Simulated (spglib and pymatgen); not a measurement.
A powder of Nd3Si6N11 is tetragonal.

Simulated powder pattern, Ag Kα, λ = 0.560885 Å (kinematic, ideal powder, no thermal factors, no anomalous dispersion; the 18 strongest lines at most, above 1 %, up to 2θ = 30°):

```
2θ (°)  I/Imax (%)
------  ----------
4.51            22
6.62            71
9.03            16
9.74            61
10.09           39
11.20           70
12.08          100
13.17           44
13.26           32
14.29           20
14.76           36
16.69           26
18.67           26
18.73           35
19.83           24
20.34           22
22.40           17
22.97           23
```

Index the lines and give the lattice centring and cell parameters.

Centring P, a = b = 10.081 Å, c = 4.857 Å, α = β = γ = 90.00°. Lines: 4.51° (110), 6.62° (001), 9.03° (220), 9.74° (211), 10.09° (310), 11.20° (221), 12.08° (311), 13.17° (410), 13.26° (002), 14.29° (420), 14.76° (411), 16.69° (312), 18.67° (530), 18.73° (412), 19.83° (531), 20.34° (601), 22.40° (313), 22.97° (532). The structure behind the pattern has space group P4bm (No. 100); the lines alone need not fix it.

Coordinates from mp-1209932 of the Materials Project (computed, not measured). (spglib and pymatgen; tolerance 0.01 Å.)
